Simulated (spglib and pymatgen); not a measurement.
```cif
data_Bi6Cu2Nd10
_chemical_formula_sum 'Nd10 Cu2 Bi6'
_space_group_name_H-M_alt 'P63/mcm'
_space_group_IT_number 193
_space_group_name_Hall '-P 6c 2'
_cell_length_a 9.61689
_cell_length_b 9.61689
_cell_length_c 6.61125
_cell_angle_alpha 90.000
_cell_angle_beta 90.000
_cell_angle_gamma 120.000
loop_
_atom_site_label
_atom_site_type_symbol
_atom_site_symmetry_multiplicity
_atom_site_Wyckoff_symbol
_atom_site_fract_x
_atom_site_fract_y
_atom_site_fract_z
_atom_site_occupancy
Nd1 Nd 4 d 0.33333 0.66667 0.00000 1
Nd2 Nd 6 g 0.25419 0.25419 0.25000 1
Cu1 Cu 2 b 0.00000 0.00000 0.00000 1
Bi1 Bi 6 g 0.61538 0.61538 0.25000 1
```

Q: How many optical modes are there at Γ, of which symmetry, and which show in IR and Raman spectra?

A: Point group 6/mmm, 18 atoms in the primitive cell, 54 modes. Γ = 2A1g + 3A2g + B1g + 2B2g + 3E1g + 5E2g + 4A2u + 4B1u + 2B2u + 6E1u + 4E2u. Acoustic: A2u + E1u. IR active: 3A2u + 5E1u. Raman active: 2A1g + 3E1g + 5E2g. Silent: 3A2g + B1g + 2B2g + 4B1u + 2B2u + 4E2u. (Labels as in phonopy's character tables, standard setting.)

Structure: Materials Project mp-1189755, relaxed with DFT. Worked out with spglib and pymatgen to 0.01 Å.
